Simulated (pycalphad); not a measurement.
# Effect of Cu content in Al-Li-Cu

CALPHAD calculation (pycalphad, COST 507 light-alloy database (1999)), 1 atm. These are 1990s assessments: newer ones move some temperatures and phases. Phase fractions are per mole of atoms.

```tsv
alloy	liquidus (°C)	first solid	solidus (°C)	phases at 267 °C
Al-0.26Li-0.16Cu (at.%)	___	fcc	___	fcc 1.00, ALCULI_TB under 0.01
Al-0.26Li-0.21Cu (at.%)	659	fcc	647	fcc 1.00, ALCULI_TB under 0.01
Al-0.26Li-0.32Cu (at.%)	659	fcc	640	fcc 0.99, ALCULI_TB 0.01
```

What belongs in the gaps?


- Al-0.26Li-0.16Cu (at.%), liquidus (°C): 660
- Al-0.26Li-0.16Cu (at.%), solidus (°C): 650

Database names, with the compositions (at.%) that they take in these runs: ALCULI_TB: Al 60 Cu 32 Li 8.
